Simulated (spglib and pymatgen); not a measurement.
## K3Nb2Cu3S8: a form to analyse

Space group C2/c (No. 15); a = 23.855 Å, b = 5.574 Å, c = 14.524 Å, α = 90.00°, β = 120.33°, γ = 90.00°

```csv
atom,site,symmetry,x,y,z
K,8f,1,0.1928,0.4601,0.0947
K,4a,-1,0.0000,0.0000,0.0000
Nb,8f,1,0.3747,0.2172,0.2207
Cu,8f,1,0.1220,0.2175,0.2801
Cu,4e,2,0.0000,0.7213,0.2500
S,8f,1,0.1560,0.0297,0.6866
S,8f,1,0.2914,0.0325,0.6101
S,8f,1,0.0385,0.4793,0.1615
S,8f,1,0.4105,0.4540,0.1289
```

Q: Which reflections appear in the electron diffraction pattern down [1 -1 0]?

A: one of each Friedel pair, out to 0.46 1/Å (kinematic intensities, thin crystal, no double diffraction; above 0.5 % of the strongest):

```json
[
 {"hkl": "002", "g (1/Å)": "0.160", "d (Å)": "6.268", "I (%)": "100"},
 {"hkl": "1 1 -1", "g (1/Å)": "0.192", "d (Å)": "5.199", "I (%)": "18"},
 {"hkl": "111", "g (1/Å)": "0.212", "d (Å)": "4.723", "I (%)": "6.6"},
 {"hkl": "1 1 -2", "g (1/Å)": "0.228", "d (Å)": "4.378", "I (%)": "1.5"},
 {"hkl": "112", "g (1/Å)": "0.260", "d (Å)": "3.840", "I (%)": "3.7"},
 {"hkl": "1 1 -3", "g (1/Å)": "0.283", "d (Å)": "3.534", "I (%)": "9.8"},
 {"hkl": "113", "g (1/Å)": "0.322", "d (Å)": "3.107", "I (%)": "3.2"},
 {"hkl": "1 1 -4", "g (1/Å)": "0.347", "d (Å)": "2.878", "I (%)": "0.6"},
 {"hkl": "2 2 -1", "g (1/Å)": "0.370", "d (Å)": "2.704", "I (%)": "1.7"},
 {"hkl": "220", "g (1/Å)": "0.372", "d (Å)": "2.690", "I (%)": "2.0"},
 {"hkl": "2 2 -2", "g (1/Å)": "0.385", "d (Å)": "2.599", "I (%)": "15"},
 {"hkl": "114", "g (1/Å)": "0.390", "d (Å)": "2.565", "I (%)": "11"},
 {"hkl": "2 2 -3", "g (1/Å)": "0.415", "d (Å)": "2.411", "I (%)": "0.6"},
 {"hkl": "1 1 -5", "g (1/Å)": "0.417", "d (Å)": "2.397", "I (%)": "2.4"},
 {"hkl": "222", "g (1/Å)": "0.423", "d (Å)": "2.362", "I (%)": "2.5"},
 {"hkl": "2 2 -4", "g (1/Å)": "0.457", "d (Å)": "2.189", "I (%)": "17"}
]
```

Coordinates from mp-581419 of the Materials Project (computed, not measured). Worked out with spglib and pymatgen to 0.01 Å.
